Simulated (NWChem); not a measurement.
A series in which one site is exchanged, each optimised at PBE0/def2-SVP with NWChem, gas phase unless a solvent is named. All stand in one matching conformer (torsions within 35°), which need not be the lowest. Some are not confirmed as minima by frequencies. def2 effective core potentials on In; no spin-orbit coupling.

A: [InH2][N]=C=O (CH$_{2}$InNO; site = In)
B: BN=C=O (CH2BNO; site = B)
C: [GaH2][N]=C=O (CH2GaNO; site = Ga)
D: O=C=[N][AlH2] (CH2AlNO; site = Al)

Values for A:

- dipole (D), PBE0/def2-SVP = 4.15
- vertical ionisation energy, ΔSCF, PBE/def2-SVP (eV) = 9.53
- vertical ionisation energy, ΔSCF, CAM-B3LYP/def2-SVP (eV) = 10.00
- static polarisability, CAM-B3LYP/def2-SVPD (bohr³) = 57.5
- lowest singlet excitation, CAM-B3LYP/def2-SVPD, TDA (eV) = 4.70

Task: How do these values change for the other members?

Result: 
```
change from A                                                  B      C      D
---------------------------------------------------------  -----  -----  -----
dipole (D), PBE0/def2-SVP                                  -3.26  -1.35  -2.22
vertical ionisation energy, ΔSCF, PBE/def2-SVP (eV)        +0.81  +0.35  +0.46
vertical ionisation energy, ΔSCF, CAM-B3LYP/def2-SVP (eV)  +0.77  +0.41  +0.62
static polarisability, CAM-B3LYP/def2-SVPD (bohr³)         -19.2   -7.3   -8.7
lowest singlet excitation, CAM-B3LYP/def2-SVPD, TDA (eV)   -0.10  +0.25  +0.61
```
